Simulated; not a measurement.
Consider Mg vacancy in MgAu (Pm-3m), neutral cell. The step: one Au neighbour of the other sublattice jumps into the vacancy and becomes an antisite; the atom moves 2.52 Å along (-0.45, 0.45, -0.42) of the unit cell; from a vacant Mg site with 8 nearest neighbours to a vacant Au site with 8 nearest neighbours, Au on the Mg site 2.86 Å away; the moving atom starts with neighbours Au at 3.21, 2 Au at 3.22, 2 Au at 3.35, Au at 3.40; 2 Mg at 2.83, Mg at 2.84, 2 Mg at 2.88, 2 Mg at 2.89 Å and ends with 2 Au at 2.89, Au at 2.91, 2 Au at 2.98, Au at 3.00, Au at 3.09; Mg at 2.92, 2 Mg at 3.02, 2 Mg at 3.36 Å. DFT values are from the program (plane-wave PAW, 420 eV unless said) in a cell of 36 host sites, spin-restricted, static, with no finite-size correction. Forms of the defect that were not tried may lie lower. For the PBE band: the saddle point's order was not checked, and it lies on a symmetry element of the cell, where a band can be held.

| Level | Forward barrier (eV) | Cost of the band or of the saddle's single point |
|---|---|---|
| CHGNet universal potential (has no charge state), its own band | 0.46 | - |
| PBE, a 2×2×3 k-point mesh shifted by half a step, band relaxed | 0.37 | about 30 core-minutes (a rough figure) |
| PBE, a 3×3×4 k-point mesh shifted by half a step, same geometries | 0.36 | very roughly 5 core-minutes |
| r2SCAN at 500 eV, a 2×2×3 k-point mesh shifted by half a step, same geometries | ? | about 4 core-minutes (a rough figure) |

### Question
What belongs in the gaps?

### Answer

- r2SCAN at 500 eV, a 2×2×3 k-point mesh shifted by half a step, same geometries, Forward barrier (eV): 0.30

The program is a first-principles code.
